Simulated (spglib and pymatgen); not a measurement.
## NbAlZn in Amm2

Space group Amm2 (No. 38); a = 8.313 Å, b = 5.074 Å, c = 8.669 Å, α = 90.00°, β = 90.00°, γ = 90.00°

```tsv
atom	site	symmetry	x	y	z
Al	4c	.m.	0.2421	0.0000	0.9972
Al	4e	m..	0.5000	0.2565	0.0893
Nb	4c	.m.	0.3147	0.0000	0.3350
Nb	4c	.m.	0.1909	0.0000	0.6635
Zn	2b	mm2	0.5000	0.5000	0.3333
Zn	4d	m..	0.0000	0.2401	0.4124
Zn	2a	mm2	0.0000	0.0000	0.1721
```

All Zn atoms are moved by 0.15 Å along [111], the rest is kept.

**Question.** Give the symmetry of the changed crystal and its independent sites.

**Answer.** Triclinic, point group 1 (order 1, from 4), Pearson symbol aP12. Geometry alone; nothing is said of energy. Sites in one of the equivalent settings:

Space group P1 (No. 1); a = b = 5.022 Å, c = 8.313 Å, α = β = 90.00°, γ = 119.32°

```json
[
 {"atom": "Al", "site": "1a", "symmetry": "1", "x": "0.0028", "y": "0.9972", "z": "0.7579"},
 {"atom": "Al", "site": "1a", "symmetry": "1", "x": "0.0028", "y": "0.9972", "z": "0.2421"},
 {"atom": "Al", "site": "1a", "symmetry": "1", "x": "0.1673", "y": "0.3458", "z": "0.5000"},
 {"atom": "Al", "site": "1a", "symmetry": "1", "x": "0.6542", "y": "0.8327", "z": "0.5000"},
 {"atom": "Nb", "site": "1a", "symmetry": "1", "x": "0.6650", "y": "0.3350", "z": "0.6853"},
 {"atom": "Nb", "site": "1a", "symmetry": "1", "x": "0.6650", "y": "0.3350", "z": "0.3147"},
 {"atom": "Nb", "site": "1a", "symmetry": "1", "x": "0.3365", "y": "0.6635", "z": "0.8091"},
 {"atom": "Nb", "site": "1a", "symmetry": "1", "x": "0.3365", "y": "0.6635", "z": "0.1909"},
 {"atom": "Zn", "site": "1a", "symmetry": "1", "x": "0.1437", "y": "0.8333", "z": "0.4885"},
 {"atom": "Zn", "site": "1a", "symmetry": "1", "x": "0.8047", "y": "0.6525", "z": "0.9885"},
 {"atom": "Zn", "site": "1a", "symmetry": "1", "x": "0.3245", "y": "0.1723", "z": "0.9885"},
 {"atom": "Zn", "site": "1a", "symmetry": "1", "x": "0.8049", "y": "0.1721", "z": "0.9885"}
]
```

Structure: Materials Project mp-1220408, relaxed with DFT. Analysis: spglib and pymatgen, 0.01 Å.
